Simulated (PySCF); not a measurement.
Gas-phase reaction: Ga2O + 2 OH = 2 GaH + 3 O

Method: PySCF energies (xtb for GFN2) plus ideal-gas RRHO corrections (1 bar). † marks an energy on the PBE0/def2-TZVP geometry and frequencies; other levels use their own. 6-31G* has spherical d functions here. Open shells (unrestricted): OH (multiplicity 2, electronic degeneracy 4), O (multiplicity 3, electronic degeneracy 9); the rest are closed-shell singlets. GFN2 has no spin-polarisation term. Spin-orbit splitting is ignored; it lowers the true energy and changes the entropy of OH, O. B3LYP is the form with VWN-RPA correlation. Ga: all electrons, no relativistic terms. GaH: computed as isolated molecules; such fragments, hydroxides, amides, oligomers or adducts are transient or little studied in the gas. The harmonic model lacks anharmonicity and excited electronic states, which grow with temperature; levels with a mode under 35 cm⁻¹ are left out. Soft modes under 120 cm⁻¹ make the harmonic entropy rough for Ga2O.

ΔH° and ΔS° at 298 K: B3LYP/def2-TZVP† 1165 kJ, 229 J/K; GFN2-xTB 2014 kJ, 243 J/K; HF/6-31G* 641 kJ, 226 J/K; HF/def2-TZVP† 700 kJ, 229 J/K.

Problem. With the heat capacities included, give log10 K (1 bar) at 500, 1000, 1200, 1800, 2000 K from B3LYP/def2-TZVP†, GFN2-xTB, HF/6-31G*, HF/def2-TZVP†.

Solution. 
```
T (K)  B3LYP/def2-TZVP†  GFN2-xTB  HF/6-31G*  HF/def2-TZVP†
-----  ----------------  --------  ---------  -------------
500              -109.7    -197.7      -55.1          -61.1
1000              -48.7     -92.2      -21.5          -24.4
1200              -38.5     -74.6      -15.8          -18.2
1800              -21.4     -45.2       -6.4           -7.9
2000              -18.0     -39.3       -4.5           -5.8
```
